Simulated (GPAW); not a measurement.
GPAW 25.7.0, DFT, PBE, plane waves, PAW datasets of gpaw-data 1.0.1: MgO (from the phase in space group 194, mp-1065577), 4 atoms. Basis and mesh were picked for this test and aren't claimed converged.

- cell: 3.49, 3.49, 4.18 Å; 90, 90, 120°
- task: scf
- mode.name: pw
- mode.ecut: 500 eV
- xc: PBE
- k mesh: 6×6×6
- kpts.gamma: true
- occupations.name: fermi-dirac
- occupations.width: 0.001 eV
- convergence.density (electrons an electron): 1e-05
- maxiter: 150
- parallel.kpt: 2
- parallel.band: 1
- parallel.domain: 1
- parallel.sl_auto: false
- parallel.augment_grids: true
- mixer.backend: pulay (default)
- mixer.method: separate (default)
- mixer.beta: 0.05 (default)
- mixer.nmaxold: 5 (default)
- mixer.weight: 50 (default)
- convergence.eigenstates (eV² an electron): 4e-08 (default)
- convergence.energy (eV an electron): 0.0005 (default)
- k-points after symmetry (base settings): 112
- bands (base settings): 24
- electrons (base settings): 32
- plane waves (base settings): 1131
- coarse grid (base settings): 18*18*24
- symmetry operations (base settings): 2

One run each.

All on 2 ranks. Base settings, kept where nothing else is said: eigensolver.name = dav (default), eigensolver.niter = 2 (default) (basis, eigensolver.blocksize not set). The settings tried:
- eigensolver.niter = 3
- eigensolver.name = rmm-diis, eigensolver.niter = 5
- basis = sz(dzp)
- eigensolver.name = rmm-diis, eigensolver.niter = 3 (default)
- eigensolver.name = rmm-diis, eigensolver.niter = 3 (default), eigensolver.blocksize = 1
- eigensolver.name = cg, eigensolver.niter = 4
- eigensolver.name = rmm-diis, eigensolver.niter = 3 (default), eigensolver.blocksize = 32
- eigensolver.name = rmm-diis, eigensolver.niter = 1
- basis = dzp
- eigensolver.niter = 4
- the base settings

Q: Which settings need the fewest SCF iterations, which the most, and do any fail to converge?

A: Fewest SCF iterations, with those close behind: eigensolver.niter = 4 (13); basis = dzp (15); eigensolver.niter = 3 (15); basis = sz(dzp) (16). Most among those that reach the base run's result: eigensolver.name = rmm-diis, eigensolver.niter = 3 (default) (29); eigensolver.name = rmm-diis, eigensolver.niter = 3 (default), eigensolver.blocksize = 32 (29); eigensolver.name = rmm-diis, eigensolver.niter = 3 (default), eigensolver.blocksize = 1 (28). No convergence: eigensolver.name = rmm-diis, eigensolver.niter = 1 (not converged within maxiter = 150).

```tsv
setting	SCF iterations	end
eigensolver.niter = 4	13	converged
basis = dzp	15	converged
eigensolver.niter = 3	15	converged
basis = sz(dzp)	16	converged
the base settings	18	converged
eigensolver.name = cg, eigensolver.niter = 4	18	converged
eigensolver.name = rmm-diis, eigensolver.niter = 5	21	converged
eigensolver.name = rmm-diis, eigensolver.niter = 3 (default), eigensolver.blocksize = 1	28	converged
eigensolver.name = rmm-diis, eigensolver.niter = 3 (default), eigensolver.blocksize = 32	29	converged
eigensolver.name = rmm-diis, eigensolver.niter = 3 (default)	29	converged
eigensolver.name = rmm-diis, eigensolver.niter = 1	150	not converged
```

An iteration's cost differs between solvers, so these counts don't give the time.
